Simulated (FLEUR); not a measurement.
## Collinear magnetic orders of YbRh with FLEUR

Wanted: the moments of YbRh and the energy of each order that was tried.

Main program and level: FLEUR MaX-R8.1; PBE with U = 6.7 eV, J = 0.7 eV on Yb f; all-electron FLAPW, Dirac cores, scalar-relativistic bands.

This is a report of a sequence of runs, with most program output left out.

## (1) Set-up

Symmetry: Pm-3m, No. 221, cubic system. Conventional cell: a = 3.321 Å, b = 3.321 Å, c = 3.321 Å, α = 90.00°, β = 90.00°, γ = 90.00°. Yb has 8 Rh at 2.88 Å nearest. Nearest to Rh lie 8 Yb at 2.88 Å. Farther neighbours are not listed.

Structure file:

```cif
data_structure
_symmetry_space_group_name_H-M 'P 1'
_symmetry_Int_Tables_number 1
_cell_length_a 3.3208
_cell_length_b 3.3208
_cell_length_c 3.3208
_cell_angle_alpha 90.000
_cell_angle_beta 90.000
_cell_angle_gamma 90.000
_cell_volume 36.62
loop_
_atom_site_label
_atom_site_type_symbol
_atom_site_fract_x
_atom_site_fract_y
_atom_site_fract_z
_atom_site_occupancy
Yb1 Yb 0.50000 0.50000 0.50000 1
Rh2 Rh 0.00000 0.00000 0.00000 1
```

The cell comes from a database of computed structures and need not be the stable phase.

## (2) Order 1, typed as ferro +

The parallel start is the test of whether parallel moments hold. A Hubbard U acts on the open shell, since semilocal functionals spread its electrons too much.

The file n_mmp_mat seeds the f occupations with whole cubic orbitals by Hund's first rule, so that the U acts from the first pass. inpgen writes inp.xml from crystal.txt; cutoffs, mixing, functional, smearing and local orbitals are then set in the file. The k list default-1 (kpts.xml, not shown) is a Γ-centred 8×8×8 mesh; where the ranks do not divide the number of points, some are split in two of half the weight.

inp.xml reads:

```
<?xml version="1.0" encoding="UTF-8" standalone="no"?>
<fleurInput fleurInputVersion="0.39">
   <comment>
      YbRh
   </comment>
   <calculationSetup>
      <cutoffs Kmax="3.6" Gmax="10.8" GmaxXC="10.8" numbands="0"/>
      <scfLoop itmax="130" minDistance="0.0001" maxIterBroyd="15" imix="Anderson" alpha="0.05" precondParam="0.0" spinf="2.0" sdNocoIR="T"/>
      <coreElectrons ctail="T" frcor="F" kcrel="0" coretail_lmax="0"/>
      <xcFunctional name="pbe" relativisticCorrections="F"/>
      <magnetism jspins="2"/>
      <soc l_soc="F" theta="0.0" phi="0.0" spav="F"/>
      <expertModes spex="0" secvar="F"/>
      <geometryOptimization l_f="F" forcealpha="1.0" forcemix="BFGS" epsdisp="0.00001" epsforce="0.00001"/>
      <ldaU l_linMix="F" mixParam="0.05" spinf="1.0"/>
   </calculationSetup>
   <cell>
      <bzIntegration valenceElectrons="39.0" mode="hist" fermiSmearingEnergy="0.00183747">
         <kPointListSelection listName="default-1"/>
         <xi:include xmlns:xi="http://www.w3.org/2001/XInclude" href="kpts.xml"> </xi:include>
      </bzIntegration>
      <xi:include xmlns:xi="http://www.w3.org/2001/XInclude" href="sym.xml"> </xi:include>
      <bulkLattice scale="1.0">
         <bravaisMatrix>
            <row-1>    6.2753155871699482     0.0000000000000000     0.0000000000000000</row-1>
            <row-2>    0.0000000000000000     6.2753155871699482     0.0000000000000000</row-2>
            <row-3>    0.0000000000000000     0.0000000000000000     6.2753155871699482</row-3>
         </bravaisMatrix>
      </bulkLattice>
   </cell>
   <atomSpecies>
      <species name="Ytterbium 1.001" element="Yb" atomicNumber="70">
         <mtSphere radius="2.65" gridPoints="877" logIncrement="0.015"/>
         <atomicCutoffs lmax="10" lnonsphr="8"/>
         <electronConfig flipSpins="F">
            <coreConfig>(1s1/2) (2s1/2) (2p1/2) (2p3/2) (3s1/2) (3p1/2) (3p3/2) (4s1/2) (3d3/2) (3d5/2) (4p1/2) (4p3/2) (4d3/2) (4d5/2)</coreConfig>
            <valenceConfig>(5s1/2) (5p1/2) (5p3/2) (6s1/2) (4f5/2) (4f7/2)</valenceConfig>
         </electronConfig>
         <energyParameters s="6" p="6" d="5" f="4"/>
         <ldaU l="3" U="6.7" J="0.7" l_amf="F"/>
         <lo type="SCLO" l="0" n="5" eDeriv="0"/>
         <lo type="SCLO" l="1" n="5" eDeriv="0"/>
      </species>
      <species name="Rhodium (Rh)" element="Rh" atomicNumber="45">
         <mtSphere radius="2.65" gridPoints="877" logIncrement="0.015"/>
         <atomicCutoffs lmax="10" lnonsphr="8"/>
         <electronConfig flipSpins="F">
            <coreConfig>(1s1/2) (2s1/2) (2p1/2) (2p3/2) (3s1/2) (3p1/2) (3p3/2) (4s1/2) (3d3/2) (3d5/2)</coreConfig>
            <valenceConfig>(4p1/2) (4p3/2) (5s1/2) (4d3/2) (4d5/2)</valenceConfig>
            <stateOccupation state="(5s1/2)" spinUp="0.500000" spinDown="0.500000"/>
            <stateOccupation state="(4d3/2)" spinUp="1.600000" spinDown="1.600000"/>
            <stateOccupation state="(4d5/2)" spinUp="2.400000" spinDown="2.400000"/>
         </electronConfig>
         <energyParameters s="5" p="5" d="4" f="4"/>
         <lo type="SCLO" l="1" n="4" eDeriv="0"/>
      </species>
   </atomSpecies>
   <atomGroups>
      <atomGroup species="Ytterbium 1.001">
         <relPos label="                   1">1.000/2.000 1.000/2.000 1.000/2.000</relPos>
         <force calculate="T" relaxXYZ="TTT"/>
      </atomGroup>
      <atomGroup species="Rhodium (Rh)">
         <relPos label="                   2">.0000000000 .0000000000 .0000000000</relPos>
         <force calculate="T" relaxXYZ="TTT"/>
      </atomGroup>
   </atomGroups>
   <output dos="F" band="F" slice="F">
      <bandDOS minEnergy="-.5*Htr" maxEnergy="0.5*Htr" sigma="0.015" storeEVData="T"/>
      <plotting iplot="0" polar="F">
         <plot TwoD="T" vec1="  1.0  0.0  0.0" vec2="  0.0  1.0  0.0" vec3="  0.0  0.0  1.0" zero="  0.0  0.0  0.0" file="plot"/>
      </plotting>
      <moessbauerParams electricFieldGradient="F" isomerShift="F" coreHyperfine="F" valenceHyperfine="F"/>
   </output>
</fleurInput>
```

crystal.txt reads:

```
YbRh
&input film=F cartesian=F /
3.32075400000  0.00000000000  0.00000000000
0.00000000000  3.32075400000  0.00000000000
0.00000000000  0.00000000000  3.32075400000
1.8897261246
1.0 1.0 1.0

2
70 0.50000000000  0.50000000000  0.50000000000 : 1.001
45 0.00000000000  0.00000000000  0.00000000000

&kpt div1=8 div2=8 div3=8 gamma=T /
```

On the command line:

```sh
> OMP_NUM_THREADS=1 inpgen -f crystal.txt > inpgen.log  # inp.xml is then edited as shown
> OMP_NUM_THREADS=1 mpirun -n 4 fleur_MPI > fleur.log
```

The job ended after 29 s (4 MPI ranks of Intel Xeon Platinum 8488C (Sapphire Rapids), shared host; peak memory 0.27 GiB).

Numbers from this step:

- free energy: -513239.3337 eV
- program's band gap on this mesh (in a metal only a level spacing): 0.02184 eV
- magnetization: 0.459 μB
- final state: ferromagnetic
- largest moment: 0.4378 μB

After 39 cycles the largest moment stands at 0.438 μB.

## (3) Start 2: antiferro q=(1/2,1/2,1/2) +-

Another pattern of signs weighs the neighbour shells otherwise.

This order needs a doubled cell of 4 atoms. The mesh is halved along the doubled vector, so that both cells sample the same points. The k list default-1 (kpts.xml, not shown) is a Γ-centred 4×8×8 mesh.

Changes to inp.xml since step 2:

```diff
@@ -17,3 +17,3 @@
    <cell>
-      <bzIntegration valenceElectrons="39.0" mode="hist" fermiSmearingEnergy="0.00183747">
+      <bzIntegration valenceElectrons="78.0" mode="hist" fermiSmearingEnergy="0.00183747">
          <kPointListSelection listName="default-1"/>
@@ -24,5 +24,5 @@
          <bravaisMatrix>
-            <row-1>    6.2753155871699482     0.0000000000000000     0.0000000000000000</row-1>
-            <row-2>    0.0000000000000000     6.2753155871699482     0.0000000000000000</row-2>
-            <row-3>    0.0000000000000000     0.0000000000000000     6.2753155871699482</row-3>
+            <row-1>   12.5506311743398964     0.0000000000000000     0.0000000000000000</row-1>
+            <row-2>    6.2753155871699482     6.2753155871699482     0.0000000000000000</row-2>
+            <row-3>    6.2753155871699482     0.0000000000000000     6.2753155871699482</row-3>
          </bravaisMatrix>
@@ -62,4 +62,9 @@
       </atomGroup>
+      <atomGroup species="Ytterbium 1.001">
+         <relPos label="                   2">.0000000000 1.000/2.000 1.000/2.000</relPos>
+         <force calculate="T" relaxXYZ="TTT"/>
+      </atomGroup>
       <atomGroup species="Rhodium (Rh)">
-         <relPos label="                   2">.0000000000 .0000000000 .0000000000</relPos>
+         <relPos label="                   3">-1.000/4.000 .0000000000 .0000000000</relPos>
+         <relPos label="                   4">1.000/4.000 .0000000000 .0000000000</relPos>
          <force calculate="T" relaxXYZ="TTT"/>
```

crystal.txt reads:

```
YbRh
&input film=F cartesian=F /
6.64150800000  0.00000000000  0.00000000000
3.32075400000  3.32075400000  0.00000000000
3.32075400000  0.00000000000  3.32075400000
1.8897261246
1.0 1.0 1.0

4
70 0.75000000000  0.50000000000  0.50000000000 : 1.001
70 0.25000000000  0.50000000000  0.50000000000 : -1.001
45 0.00000000000  0.00000000000  0.00000000000
45 0.50000000000  0.00000000000  0.00000000000

&kpt div1=4 div2=8 div3=8 gamma=T /
```

The job ended after 2.1 min (4 MPI ranks; peak memory 0.38 GiB).

Spin moment in the muffin-tin sphere by atom:

```tsv
atom	spin moment in the muffin-tin sphere (μB)
Yb1	0.443
Yb2	-0.443
Rh3	0.000
Rh4	0.000
```

This step gave:

| Item | Value |
| --- | --- |
| free energy | -1026478.6411 eV |
| program's band gap on this mesh (in a metal only a level spacing) | 1.03e-7 eV |
| magnetization | 0 μB |
| final state | antiferromagnetic |

It lies 13.1 meV a seeded atom over the first start, and its largest moment is 0.443 μB against 0.438 μB.

## (4) Order 3, typed as antiferro q=(0,1/2,1/2) +-

This order needs a doubled cell of 4 atoms. The mesh is halved along the doubled vector, so that both cells sample the same points. The k list default-1 (kpts.xml, not shown) is a Γ-centred 8×4×8 mesh.

Changes to inp.xml since step 3:

```diff
@@ -24,5 +24,5 @@
          <bravaisMatrix>
-            <row-1>   12.5506311743398964     0.0000000000000000     0.0000000000000000</row-1>
-            <row-2>    6.2753155871699482     6.2753155871699482     0.0000000000000000</row-2>
-            <row-3>    6.2753155871699482     0.0000000000000000     6.2753155871699482</row-3>
+            <row-1>    6.2753155871699482     0.0000000000000000     0.0000000000000000</row-1>
+            <row-2>    0.0000000000000000    12.5506311743398964     0.0000000000000000</row-2>
+            <row-3>    0.0000000000000000     6.2753155871699482     6.2753155871699482</row-3>
          </bravaisMatrix>
@@ -59,3 +59,3 @@
       <atomGroup species="Ytterbium 1.001">
-         <relPos label="                   1">1.000/2.000 1.000/2.000 1.000/2.000</relPos>
+         <relPos label="                   1">1.000/2.000 .0000000000 1.000/2.000</relPos>
          <force calculate="T" relaxXYZ="TTT"/>
@@ -63,3 +63,3 @@
       <atomGroup species="Ytterbium 1.001">
-         <relPos label="                   2">.0000000000 1.000/2.000 1.000/2.000</relPos>
+         <relPos label="                   2">1.000/2.000 1.000/2.000 1.000/2.000</relPos>
          <force calculate="T" relaxXYZ="TTT"/>
@@ -67,4 +67,4 @@
       <atomGroup species="Rhodium (Rh)">
-         <relPos label="                   3">-1.000/4.000 .0000000000 .0000000000</relPos>
-         <relPos label="                   4">1.000/4.000 .0000000000 .0000000000</relPos>
+         <relPos label="                   3">.0000000000 .0000000000 .0000000000</relPos>
+         <relPos label="                   4">.0000000000 1.000/2.000 .0000000000</relPos>
          <force calculate="T" relaxXYZ="TTT"/>
```

crystal.txt reads:

```
YbRh
&input film=F cartesian=F /
3.32075400000  0.00000000000  0.00000000000
0.00000000000  6.64150800000  0.00000000000
0.00000000000  3.32075400000  3.32075400000
1.8897261246
1.0 1.0 1.0

4
70 0.50000000000  0.00000000000  0.50000000000 : 1.001
70 0.50000000000  0.50000000000  0.50000000000 : -1.001
45 0.00000000000  0.00000000000  0.00000000000
45 0.00000000000  0.50000000000  0.00000000000

&kpt div1=8 div2=4 div3=8 gamma=T /
```

Elapsed: 2.5 min, on 4 MPI ranks; peak memory 0.45 GiB; 9.9 min of CPU time.

Spin moment in the muffin-tin sphere by atom:

```tsv
atom	spin moment in the muffin-tin sphere (μB)
Yb1	0.444
Yb2	-0.444
Rh3	0.000
Rh4	0.000
```

This step gave:

- free energy: -1026478.6504 eV
- program's band gap on this mesh (in a metal only a level spacing): 0.004079 eV
- magnetization: 0 μB
- final state: antiferromagnetic

It lies 8.46 meV a seeded atom over the first start, and its largest moment is 0.444 μB against 0.438 μB.

## (5) A faulty input

An input with a fault is tried, to see how the program answers.

Changes to inp.xml since step 2:

```diff
@@ -7,5 +7,5 @@
       <cutoffs Kmax="3.6" Gmax="10.8" GmaxXC="10.8" numbands="0"/>
-      <scfLoop itmax="130" minDistance="0.0001" maxIterBroyd="15" imix="Anderson" alpha="0.05" precondParam="0.0" spinf="2.0" sdNocoIR="T"/>
+      <scfLoop itmax="60" minDistance="0.0001" maxIterBroyd="15" imix="Anderson" alpha="0.05" precondParam="0.0" spinf="2.0" sdNocoIR="T"/>
       <coreElectrons ctail="T" frcor="F" kcrel="0" coretail_lmax="0"/>
-      <xcFunctional name="pbe" relativisticCorrections="F"/>
+      <xcFunctional name="pbe96" relativisticCorrections="F"/>
       <magnetism jspins="2"/>
```

crystal.txt is that of step 2.

Run time: 2.6 s. Hardware: 4 MPI ranks; peak memory 0.19 GiB.

The run ended with an error.

The program's message: “XML document cannot be validated against Schema.”

The fault in the input: an unknown functional.

The functional must be one that the program lists.

## (6) The states side by side

Free energies are divided by the number of seeded atoms, so that cells of unlike size compare. Wavevectors q in the names are fractions of the primitive cell's reciprocal vectors.

Orders:

```tsv
start	final state	typed order kept	energy over the lowest (meV a seeded atom)	largest sphere moment (μB)	net moment (μB a primitive cell)	mesh matched	CPU time (s)
ferro +	ferromagnetic	yes	0	0.4378	0.459	yes	113.5
antiferro q=(1/2,1/2,1/2) +-	antiferromagnetic	yes	13.1	0.4428	0	yes	513.3
antiferro q=(0,1/2,1/2) +-	antiferromagnetic	yes	8.455	0.4441	0	yes	596.1
```

## (7) Spin–orbit coupling, moments along [001]

Spin–orbit coupling ties the spins to the lattice and lets orbital moments form.

A new self-consistent run of the start ferro +, with the moments along z. Here n_mmp_mat seeds f states of whole m by Hund's three rules. The k list default-1 (kpts.xml, not shown) is a Γ-centred 8×8×8 mesh.

Changes to inp.xml since step 2:

```diff
@@ -6,3 +6,3 @@
    <calculationSetup>
-      <cutoffs Kmax="3.6" Gmax="10.8" GmaxXC="10.8" numbands="0"/>
+      <cutoffs Kmax="3.6" Gmax="10.8" GmaxXC="10.8" numbands="79"/>
       <scfLoop itmax="130" minDistance="0.0001" maxIterBroyd="15" imix="Anderson" alpha="0.05" precondParam="0.0" spinf="2.0" sdNocoIR="T"/>
@@ -11,3 +11,3 @@
       <magnetism jspins="2"/>
-      <soc l_soc="F" theta="0.0" phi="0.0" spav="F"/>
+      <soc l_soc="T" theta="0.0" phi="0.0" spav="F"/>
       <expertModes spex="0" secvar="F"/>
```

Changes to crystal.txt since step 2:

```diff
@@ -12,2 +12,3 @@
 
+&soc 0.0000000 0.0000000 /
 &kpt div1=8 div2=8 div3=8 gamma=T /
```

It took 5 min on 4 MPI ranks; peak memory 0.41 GiB; 20 min of CPU time.

Read from the output:

| Quantity | Value |
| --- | --- |
| free energy | -513240.1170 eV |
| program's band gap on this mesh (in a metal only a level spacing) | 0.001331 eV |
| magnetization | 0.4621 μB |
| final state | ferromagnetic |
| largest moment | 0.4598 μB |
| orbital moment along the spin | 0.9292 μB |

Orbital moment in the sphere, along the spin axis by atom:

```tsv
atom	orbital moment in the sphere, along the spin axis (μB)
Yb1	0.929
Rh2	0.002
```

## (8) Summary of results

* lowest state found: ferromagnetic (typed ferro +)
* largest site spin moment: 0.438 μB
* next finished state: antiferromagnetic, 8.46 meV a seeded atom higher
* orbital moment on the atom of largest spin, along its spin (spin–orbit run): 0.929 μB
* spin plus orbital moment: Yb 1.39 μB

In words: The lowest state found is ferromagnetic, reached from the start ferro +, with moments up to 0.438 μB. The next finished state costs 8.5 meV a seeded atom. The orbital moment is parallel to the spin, as Hund's third rule has it for a shell over half filled. The f shell was seeded by Hund's rules, so the run need not end in the lowest state; crystal-field states that mix several m can carry less. Only 3 starts were tried; other patterns of signs, canted and longer-period orders were not. Open f shells have many stationary orbital fillings, so the state need not be the lowest, and spin-only moments miss the orbital part.

[Logs and program files are shortened in this print: banners, set-up blocks, solver, clock and traceback lines can be left out without a mark of their own.]

[Logs are printed without paths, hosts, clocks, repeated set-up lines and the standing remarks that a program may print on its own settings, such as how far it seeks lower states.]

[Hosts, paths, dates, database ids (printed as entryN), source tags and the programs' standing remarks are cut or masked in the printed files.]

[Where a cell is said to come from a database of computed structures, the database is the Materials Project.]
